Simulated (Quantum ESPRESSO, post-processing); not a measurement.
# TlSrBr3 (cubic perovskite type): gap and tunnelling decay against the lattice constant, part 4 of 4

Aim: the equilibrium lattice constant of TlSrBr3 (cubic perovskite type), and how gap and tunnelling decay along [001] change around it.

Quantum ESPRESSO 7.5; plane-wave DFT, PBE, GBRV ultrasoft pseudopotentials.

So far. Step 6 (SCF with pw.x, a = 5.991 Å): The run needed 9 iterations to bring the estimated error under 1e-09 Ry.

The structure was built from a prototype and need not be the compound's stable phase.

## (10) Self-consistent run, a = 6.35 Å

a4.scf.in

```
&control
  prefix = 'a4.scf'
  outdir = './out'
  pseudo_dir = './pseudo'
  calculation = 'scf'
  tprnfor = .true.
/
&system
  ibrav = 0
  nat = 5
  ntyp = 3
  ecutwfc = 40
  ecutrho = 200
  occupations = 'fixed'
  nbnd = 26
/
&electrons
  conv_thr = 1e-09
  mixing_beta = 0.6
  electron_maxstep = 120
/
ATOMIC_SPECIES
  Tl  204.3800  tl_pbe_v1.2.uspp.F.UPF
  Br  79.9040  br_pbe_v1.4.uspp.F.UPF
  Sr  87.6200  sr_pbe_v1.uspp.F.UPF
CELL_PARAMETERS angstrom
  6.35000000000000 0.00000000000000 0.00000000000000
  0.00000000000000 6.35000000000000 0.00000000000000
  0.00000000000000 0.00000000000000 6.35000000000000
ATOMIC_POSITIONS crystal
  Tl  0.000000000000 0.000000000000 0.000000000000
  Br  0.500000000000 0.500000000000 0.000000000000
  Sr  0.500000000000 0.500000000000 0.500000000000
  Br  0.500000000000 0.000000000000 0.500000000000
  Br  0.000000000000 0.500000000000 0.500000000000
K_POINTS automatic
  4 4 4 0 0 0
```

Launch:

```console
OMP_NUM_THREADS=1 mpirun -n 4 pw.x -nk 4 -in a4.scf.in > a4.scf.out
```

What it wrote:

```text
[banner, memory and clock lines left out]
Program PWSCF v.7.5 starts
[...]
Message from routine setup:
[...]
number of electrons       =        44.00
     number of Kohn-Sham states=           26
     kinetic-energy cutoff     =      40.0000  Ry
     charge density cutoff     =     200.0000  Ry
[...]
number of k points=    10
[...]
Dense  grid:    82519 G-vectors     FFT dimensions: (  60,  60,  60)
[...]
negative rho (up, down):  1.150E-01 0.000E+00
     Starting wfcs are   34 randomized atomic wfcs
[...]
negative rho (up, down):  1.158E-01 0.000E+00
[...]
estimated scf accuracy    <       0.30731355 Ry
[...]
negative rho (up, down):  1.165E-01 0.000E+00
[...]
estimated scf accuracy    <       0.03454211 Ry
[...]
negative rho (up, down):  1.171E-01 0.000E+00
[...]
estimated scf accuracy    <       0.00298744 Ry
[...]
negative rho (up, down):  1.168E-01 0.000E+00
[...]
estimated scf accuracy    <       0.00028676 Ry
[...]
negative rho (up, down):  1.165E-01 0.000E+00
[...]
estimated scf accuracy    <       0.00001756 Ry
[...]
negative rho (up, down):  1.165E-01 0.000E+00
[...]
estimated scf accuracy    <       0.00000911 Ry
[...]
negative rho (up, down):  1.165E-01 0.000E+00
[...]
estimated scf accuracy    <       0.00000049 Ry
[...]
negative rho (up, down):  1.165E-01 0.000E+00
[...]
estimated scf accuracy    <       0.00000019 Ry
[...]
negative rho (up, down):  1.165E-01 0.000E+00
[...]
estimated scf accuracy    <          2.4E-09 Ry
[...]
negative rho (up, down):  1.165E-01 0.000E+00
[...]
highest occupied, lowest unoccupied level (ev):     0.2976    3.2444
!    total energy              =    -356.19034095 Ry
     estimated scf accuracy    <          2.6E-10 Ry
[...]
one-electron contribution =    -106.30856630 Ry
     hartree contribution      =      68.57270303 Ry
     xc contribution           =    -158.58222891 Ry
     ewald contribution        =    -159.87224877 Ry
     convergence has been achieved in  10 iterations
     negative rho (up, down):  1.165E-01 0.000E+00
[...]
Total force =     0.000000     Total SCF correction =     0.000000
[...]
```

Elapsed: 25 s, on 4 MPI ranks of Intel Xeon Platinum 8375C at 2.90GHz (Ice Lake), shared host; peak memory 0.62 GiB; 99 s of CPU time.

Numbers from this step:

* free energy: -4846.2165 eV
* valence top, on the run's zero: 0.2976 eV
* conduction bottom, on the run's zero: 3.244 eV
* gap by band count: 2.947 eV

## (11) Complex bands with pwcond.x, a = 6.35 Å

a4.cbs.in

```
&inputcond
  outdir = './out'
  prefixl = 'a4.scf'
  band_file = 'a4.cbs'
  ikind = 0
  ewind = 4.0
  epsproj = 1e-05
  nz1 = 7
  energy0 = 5.98
  denergy = -0.23
/
3
  0.00000000 0.00000000 1.00000000
  0.50000000 0.00000000 1.00000000
  0.50000000 0.50000000 1.00000000
31
```

Launch:

```console
OMP_NUM_THREADS=1 mpirun -n 4 pwcond.x -in a4.cbs.in > a4.cbs.out
```

What it wrote:

```text
[banner, memory and clock lines left out]
Program PWCOND v.7.5 starts
[citation notice left out]

[...]
./out/a4.scf.save/

[...]
negative rho (up, down):  1.165E-01 0.000E+00
     Reading collected, re-writing distributed wavefunctions

===== INPUT FILE containing the left lead =====

     GEOMETRY:

     lattice parameter (alat)  =      11.9998  a.u.
     the volume                =    1727.8967 (a.u.)^3
     the cross section         =     143.9943 (a.u.)^2
     l of the unit cell        =       1.0000 (alat)
[...]
Left moving states:
   k1(2pi/a)   k2(2pi/a)   E-Ef (eV)
   0.0968702   0.0000000  -0.6900000
   0.0968702   0.0000000  -0.6900000

---  E-Ef =   -0.9200000  k =    0.5000000   0.5000000
---  ie =         31  ik =          3
 Nchannels of the left tip =            4
 Right moving states:
   k1(2pi/a)   k2(2pi/a)   E-Ef (eV)
  -0.1521466   0.0000000  -0.9200000
  -0.1753919  -0.0000000  -0.9200000
  -0.2600559   0.0000000  -0.9200000
  -0.2600559   0.0000000  -0.9200000
 Left moving states:
   k1(2pi/a)   k2(2pi/a)   E-Ef (eV)
   0.1521465   0.0000000  -0.9200000
   0.1753917  -0.0000000  -0.9200000
   0.2600559   0.0000000  -0.9200000
   0.2600559   0.0000000  -0.9200000

[...]
```

Elapsed: 26 min, on 4 MPI ranks; peak memory 0.62 GiB; 1.8 h of CPU time.

Numbers from this step:

```
peak of the smallest κ at the zone centre : 0.329 Å⁻¹
energy of the peak at the zone centre     : 1.84 eV
peak of the smallest κ at (1/2, 0)        : 0.333 Å⁻¹
peak of the smallest κ at (1/2, 1/2)      : 0.381 Å⁻¹
```

K across = (0, 0) in the cell's reciprocal vectors; values within 0.0025 1/Å of each other count once, columns are sorted by size at each energy, a dash where no further value was kept. Table of Im kz of the slowest decaying states by energy, zero at the highest filled level of the SCF mesh:

| energy (eV) | decay 1 (Å⁻¹) | decay 2 (Å⁻¹) | decay 3 (Å⁻¹) |
| --- | --- | --- | --- |
| -0.92 | 0.147 | 0.299 | 0.629 |
| -0.69 | 0.185 | 0.279 | 0.535 |
| -0.23 | 0.103 | 0.168 | 0.321 |
| 0.00 | 0.207 | 0.328 | 0.437 |
| 0.46 | 0.278 | 0.449 | 0.461 |
| 0.69 | 0.297 | 0.459 | 0.48 |
| 1.15 | 0.318 | 0.439 | 0.515 |
| 1.38 | 0.324 | 0.421 | 0.524 |
| 1.61 | 0.328 | 0.399 | 0.529 |
| 2.07 | 0.329 | 0.338 | 0.528 |
| 2.30 | 0.297 | 0.326 | 0.524 |
| 2.76 | 0.167 | 0.317 | 0.509 |
| 2.99 | 0.31 | 0.465 | 0.499 |
| 3.45 | 0.293 | 0.475 | 0.587 |
| 3.68 | 0.283 | 0.464 | 0.573 |
| 3.91 | 0.045 | 0.118 | 0.272 |
| 4.37 | 0.094 | 0.255 | 0.271 |
| 4.60 | 0.043 | 0.25 | 0.257 |
| 5.06 | 0.157 | 0.236 | 0.424 |
| 5.29 | 0.225 | 0.419 | 0.45 |
| 5.75 | 0.108 | 0.183 | 0.34 |
| 5.98 | 0.14 | 0.24 | 0.277 |

## (12) The series side by side

Energy, gap and decay by lattice constant:

| a (Å) | energy over the lowest (eV a cell) | gap on the mesh (eV) | slowest κ at mid-gap (1/Å) | at k across | peak of κ at the zone centre (1/Å) |
| --- | --- | --- | --- | --- | --- |
| 5.631 | 0.394 | 3.24 | 0.295 | (1/2, 0) | 0.309 |
| 5.811 | 0.072 | 3.19 | 0.309 | the zone centre | 0.318 |
| 5.991 | 0.000 | 3.13 | 0.317 | the zone centre | 0.325 |
| 6.170 | 0.107 | 3.04 | 0.322 | the zone centre | 0.328 |
| 6.350 | 0.343 | 2.95 | 0.326 | the zone centre | 0.329 |

## (13) By hand

Through 10 Å of barrier T ∝ exp(−2κd) is exp(−20 × 0.295) = 0.0027 at a = 5.631 Å and exp(−20 × 0.326) = 0.0015 at 6.350 Å, interfaces aside.

## (14) Summary of results

```
lattice constant of least energy              : 5.964 Å
at a = 5.631 Å: gap, slowest decay at mid-gap : 3.24 eV, 0.295 1/Å
at a = 5.811 Å: gap, slowest decay at mid-gap : 3.19 eV, 0.309 1/Å
at a = 5.991 Å: gap, slowest decay at mid-gap : 3.13 eV, 0.317 1/Å
at a = 6.170 Å: gap, slowest decay at mid-gap : 3.04 eV, 0.322 1/Å
at a = 6.350 Å: gap, slowest decay at mid-gap : 2.95 eV, 0.326 1/Å
```

**Reading.** At a = 5.991 Å, the point nearest the energy minimum, the gap is 3.13 eV and the slowest state decays with κ = 0.317 1/Å at mid-gap (PBE, GBRV ultrasoft). A third-order Birch-Murnaghan fit puts the least energy at a = 5.964 Å. As the lattice grows from 5.63 to 6.35 Å the gap falls (3.24 to 2.95 eV) and the slowest decay at mid-gap rises (0.295 to 0.326 1/Å). The slowest decay moves between points: (1/2, 0) at 5.63 Å, the zone centre at 5.81 Å, the zone centre at 5.99 Å, the zone centre at 6.17 Å and the zone centre at 6.35 Å. In a two-band model κ at mid-gap is 0.5123 √(m* E_g/4) with m* in electron masses; the values here ask for m* of 0.41 to 0.55, while κ/E_g runs from 0.091 to 0.111 1/(Å eV). κ at mid-gap is interpolated between grid points. Where the gap is indirect this mass is a fitting number, not a band mass. The cubic structure is imposed; its stability was not tested, and many such compounds tilt or take other structures. Only three points across the current were solved, and the gap is that of the SCF mesh. A semilocal gap is too small, and so are decay constants deep inside it. Spin-orbit coupling is left out; depending on the atoms that carry the levels of interest, it can split and shift them by tenths of an eV to an eV or more.

[Logs are printed without paths, hosts, clocks, repeated set-up lines and the standing remarks that a program may print on its own settings, such as how far it seeks lower states.]

[Hosts, paths, dates, database ids (printed as entryN), source tags and the programs' standing remarks are cut or masked in the printed files.]

[Maps of the electrostatic potential energy from the unnamed code leave out the sawtooth potential of an applied field or a dipole correction, so their vacuum need not be flat; planar profiles and work functions include it.]
